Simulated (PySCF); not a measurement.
Gas-phase reaction: 2 AlHCl2 → 2 AlCl2 + H2

Energies from PySCF, thermal terms from the rigid-rotor harmonic-oscillator model, ideal gas at 1 bar. † marks an energy on the PBE0/def2-TZVP geometry and frequencies; other levels use their own. 6-31G* has spherical d functions here. Open shells (unrestricted): AlCl2 (multiplicity 2); the rest are closed-shell singlets. B3LYP is the form with VWN-RPA correlation. AlHCl2: computed as isolated molecules; such fragments, hydroxides, amides, oligomers or adducts are transient or little studied in the gas.

```json
[
 {"level": "B3LYP/6-31G*", "ΔH°(298 K), kJ": "[?]"},
 {"level": "HF/6-31G*", "ΔH°(298 K), kJ": "214"},
 {"level": "PBE0/def2-QZVP†", "ΔH°(298 K), kJ": "[?]"},
 {"level": "LDA/def2-TZVP†", "ΔH°(298 K), kJ": "268"},
 {"level": "ωB97M-V/def2-TZVP†", "ΔH°(298 K), kJ": "283"}
]
```

Some entries are withheld; supply them.


- B3LYP/6-31G*, ΔH°(298 K), kJ: 246
- PBE0/def2-QZVP†, ΔH°(298 K), kJ: 247
